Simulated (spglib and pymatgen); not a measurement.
## Bi structure problem

An unreduced description of a crystal follows.

```xyz
4
Lattice="0.1775 6.4896 0.3499 3.8559 6.5389 -2.4296 -2.6704 6.8427 -3.4126" Properties=species:S:1:pos:R:3 pbc="T T T"
Bi     1.5908     5.8608    -2.0471
Bi    -1.8287     6.1722    -2.7428
Bi    -2.0943     9.4433    -3.0362
Bi     1.3253     9.1319    -2.3405
```

Problem. What is the symmetry of this crystal? Give space group, standard cell and sites.

Solution. Monoclinic, point group 2/m, Pearson symbol mP4; the primitive cell holds 4 atoms. Sites, in one of the equivalent choices of origin:

Space group P2₁/m (No. 11); a = 4.732 Å, b = 4.611 Å, c = 6.501 Å, α = 90.00°, β = 90.87°, γ = 90.00°

```
atom  site  symmetry       x       y       z
----  ----  --------  ------  ------  ------
Bi      2e         m  0.8402  0.2500  0.2406
Bi      2e         m  0.2840  0.7500  0.2621
```

The structure is the DFT-relaxed one (GGA, GGA+U or r2SCAN) of Materials Project entry mp-1182070. (spglib and pymatgen; tolerance 0.01 Å.)
